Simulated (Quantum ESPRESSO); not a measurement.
Rb₃InBr₆, space group Fm-3m (No. 225):

```
CELL_PARAMETERS angstrom
      0.00000     5.95189     5.95189
      5.95189     0.00000     5.95189
      5.95189     5.95189     0.00000
ATOMIC_POSITIONS crystal
  Rb 0.75000 0.75000 0.75000
  Rb 0.25000 0.25000 0.25000
  Rb 0.50000 0.50000 0.50000
  In 0.00000 0.00000 0.00000
  Br 0.77289 0.22711 0.22711
  Br 0.22711 0.77289 0.77289
  Br 0.22711 0.77289 0.22711
  Br 0.77289 0.22711 0.77289
  Br 0.22711 0.22711 0.77289
  Br 0.77289 0.77289 0.22711
```
The cell comes from the Materials Project (a computed structure). It is Rb3InBr6 in Fm-3m; whether this form has been observed was not checked. Stability against distortions was not tested.

```csv
site,Wyckoff letter,site symmetry
Rb1,c,-43m
Rb2,b,m-3m
In,a,m-3m
Br,e,4mm
```

Cores are frozen. Against all-electron runs on small test molecules, this scheme's |Vzz| missed by −5 % on Br.

Question: Where does symmetry force the field gradient to vanish or to be axial, and what does PBE PAW (JTH datasets; density from pw.x of a modified build of Quantum ESPRESSO, gradients reconstructed from it by a script) give?

Answer: 
```
site                                by symmetry  Vzz (a.u.)   η_Q
----  -----------------------------------------  ----------  ----
Rb1                       vanishes (cubic site)           0     –
Rb2                       vanishes (cubic site)           0     –
In                        vanishes (cubic site)           0     –
Br    axial, η = 0 (an axis of order 3 or more)       2.509  0.00
```
